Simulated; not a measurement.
**AlN (wurtzite), cut as (11-20) films, bare: gap against thickness**

Computed with PBE (plane waves to 420 eV, PAW).

Model cells with vacuum, atoms relaxed in the symmetry of the start, in-plane lattice held, smallest surface cell; no spin polarisation, no spin-orbit coupling. t is the distance of the outer layers as cut. All 9 runs at hand. Cells whose bonds changed on relaxing and films under three layers or without a resolved gap are not counted.

```
cell     t (Å)  Kohn-Sham gap (eV)   fit  residual
-------  -----  ------------------  ----  --------
Al6N6     3.13                2.03  2.07     -0.04
Al8N8     4.70                2.76  2.61      0.15
Al10N10   6.26                2.70  2.83     -0.13
Al12N12   7.82                2.96  2.95      0.01
Al14N14   9.39                2.97  3.02     -0.05
Al16N16  10.96                3.08  3.06      0.02
Al18N18  12.52                3.10  3.10      0.00
Al20N20  14.09                3.15  3.12      0.03
```

Least squares on these 8 rows with a + b/t^1.5 gives a = 3.244, b = -6.511; the standard error (residuals over rows less coefficients) is 0.087 eV. It is the least of the forms tried; the others: a + b/t, 0.098 eV; a + b/t^2, 0.089 eV. The chosen form's error is 24 % of the rows' own spread, so it follows them only loosely.

Q: One run of the series is withheld: Al40N40, t (Å) 29.74. What does the fit predict for it, and what does the run give?

A: The fit gives 3.20 eV; the run gives 3.22 eV. The fit is low by 0.02 eV, within twice its standard error. The row lies beyond the fitted range.
